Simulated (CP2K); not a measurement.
CP2K 2026.2, DFT, PBE, Gaussian and plane waves, DZVP-MOLOPT bases, GTH-PBE potentials: fcc Al, atoms displaced (Al48), 48 atoms. Basis and mesh were picked for this test and aren't claimed converged.

```text
&GLOBAL
  PROJECT run
  RUN_TYPE ENERGY_FORCE
  PRINT_LEVEL LOW
  &TIMINGS
    THRESHOLD 0.005
  &END TIMINGS
&END GLOBAL
&FORCE_EVAL
  METHOD Quickstep
  &DFT
    BASIS_SET_FILE_NAME BASIS_MOLOPT
    POTENTIAL_FILE_NAME GTH_POTENTIALS
    &QS
      METHOD GPW
      EPS_DEFAULT 1.0E-12
    &END QS
    &MGRID
      CUTOFF 280
      REL_CUTOFF 50
    &END MGRID
    &XC
      &XC_FUNCTIONAL PBE
      &END XC_FUNCTIONAL
    &END XC
    &SCF
      SCF_GUESS ATOMIC
      EPS_SCF 1.0E-6
      MAX_SCF 150
      &DIAGONALIZATION
        ALGORITHM STANDARD
      &END DIAGONALIZATION
      &MIXING
        METHOD BROYDEN_MIXING
        ALPHA 0.15
        NBUFFER 8
      &END MIXING
      ADDED_MOS 17
      &SMEAR ON
        METHOD FERMI_DIRAC
        ELECTRONIC_TEMPERATURE [K] 1000
      &END SMEAR
    &END SCF
  &END DFT
  &SUBSYS
    &CELL
      A 8.10000000 0.00000000 0.00000000
      B 0.00000000 8.10000000 0.00000000
      C 0.00000000 0.00000000 12.15000000
    &END CELL
    &COORD
      SCALED
      Al 0.99954300 0.99933500 0.99704600
      Al 0.00303400 0.24178500 0.16976300
      Al 0.25466900 0.00562500 0.16746200
      Al 0.24835800 0.25090400 0.99749600
... (41 lines of coordinates left out) ...
      Al 0.50071500 0.75140500 0.83177200
      Al 0.74837500 0.50294700 0.83404800
      Al 0.74134100 0.75028000 0.66540100
    &END COORD
    &KIND Al
      ELEMENT Al
      BASIS_SET DZVP-MOLOPT-SR-GTH-q3
      POTENTIAL GTH-PBE-q3
    &END KIND
  &END SUBSYS
  &PRINT
    &FORCES ON
      NDIGITS 10
    &END FORCES
  &END PRINT
&END FORCE_EVAL
```

The program reports basis functions: 624.

It runs on a single node (AMD EPYC (Zen 5), 96 cores on 1 socket, no SMT, 12 L3 cache groups).

Times are wall-clock medians of two to five runs, from launch to exit, with nothing else on the machine. Unless noted, each process is bound to its own block of adjacent cores. The build: conda-forge: MPICH, OpenMP, OpenBLAS, FFTW, ScaLAPACK, ELPA, COSMA, DBCSR on BLAS; another build can shift the numbers. Scratch files lie in a memory file system.

Measured:

```json
[
 {"cores": "1", "layout": "1 rank", "wall time": "39.8 s"},
 {"cores": "2", "layout": "2 ranks", "wall time": "22.1 s"},
 {"cores": "4", "layout": "4 ranks", "wall time": "12.4 s"},
 {"cores": "8", "layout": "8 ranks", "wall time": "7.43 s"},
 {"cores": "24", "layout": "24 ranks", "wall time": "3.45 s"},
 {"cores": "32", "layout": "32 ranks", "wall time": "3.14 s"}
]
```

Question: Fit T(p) = s + w/p to these times and predict the runs with 16 ranks and with 48 ranks. How well does the fit hold?

Answer: A fit of relative deviations gives s = 1.89 s and w = 40.3 core-seconds; it misses the rows shown by at most 7 %.

```
cores    layout     fit  measured  measured against fit
-----  --------  ------  --------  --------------------
16     16 ranks  4.41 s    4.38 s                  -1 %
48     48 ranks  2.73 s    2.94 s                  +8 %
```

Efficiency, counted from 1 core, is near one half at 24 cores. The time no longer falls beyond 32 cores (3.1 s; the least measured is 2.9 s on 48, level within 8 % or the scatter of repeats). The share that grows most is that of start and exit outside the program's clock: from 2.2 % of the time on 1 core to 45 % on 64. Not in the table, for want of a like result or a clean timing: 96 cores. The largest part on 64 cores, start and exit outside the program's clock, takes 0.87 s on 1 and 1.3 s there.
